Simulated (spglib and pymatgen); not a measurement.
```
CELL_PARAMETERS angstrom
     10.56091    -2.84836     0.00000
     10.56091     2.84836     0.00000
     -2.74356     0.00000     7.52068
ATOMIC_POSITIONS crystal
  Nd 0.78473 0.55619 0.89855
  Nd 0.21527 0.44381 0.10145
  Nd 0.44381 0.21527 0.60145
  Nd 0.55619 0.78473 0.39855
  Nd 0.08030 0.78548 0.83074
  Nd 0.91970 0.21452 0.16926
  Nd 0.21452 0.91970 0.66926
  Nd 0.78548 0.08030 0.33074
  Ge 0.35663 0.64337 0.25000
  Ge 0.64337 0.35663 0.75000
  Ge 0.70797 0.94721 0.93981
  Ge 0.29203 0.05279 0.06019
  Ge 0.05279 0.29203 0.56019
  Ge 0.94721 0.70797 0.43981
  Rh 0.69715 0.42667 0.51700
  Rh 0.30285 0.57333 0.48300
  Rh 0.57333 0.30285 0.98300
  Rh 0.42667 0.69715 0.01700
  Rh 0.92867 0.62987 0.68399
  Rh 0.07133 0.37013 0.31601
  Rh 0.37013 0.07133 0.81601
  Rh 0.62987 0.92867 0.18399
```

Q: Write the same structure as an XYZ file.

A: 
```xyz
22
Lattice="10.5609 -2.8484 0.0000 10.5609 2.8484 0.0000 -2.7436 0.0000 7.5207" Properties=species:S:1:pos:R:3 pbc="T T T"
Nd    11.6961    -0.6510     6.7577
Nd     6.6822     0.6510     0.7630
Nd     5.3104    -0.6510     4.5233
Nd    13.0679     0.6510     2.9974
Nd     6.8642     2.0086     6.2477
Nd    11.5140    -2.0086     1.2729
Nd    10.1422     2.0086     5.0333
Nd     8.2360    -2.0086     2.4874
Ge     9.8750     0.8167     1.8802
Ge     8.5032    -0.8167     5.6405
Ge    14.9018     0.6814     7.0680
Ge     3.4765    -0.6814     0.4527
Ge     2.1047     0.6814     4.2130
Ge    16.2736    -0.6814     3.3077
Rh    10.4501    -0.7704     3.8882
Rh     7.9281     0.7704     3.6325
Rh     6.5563    -0.7704     7.3928
Rh    11.8219     0.7704     0.1279
Rh    14.5830    -0.8511     5.1441
Rh     3.7952     0.8511     2.3766
Rh     2.4234    -0.8511     6.1369
Rh    15.9548     0.8511     1.3837
```

Coordinates from mp-3375 of the Materials Project (computed, not measured). Worked out with spglib and pymatgen to 0.01 Å.
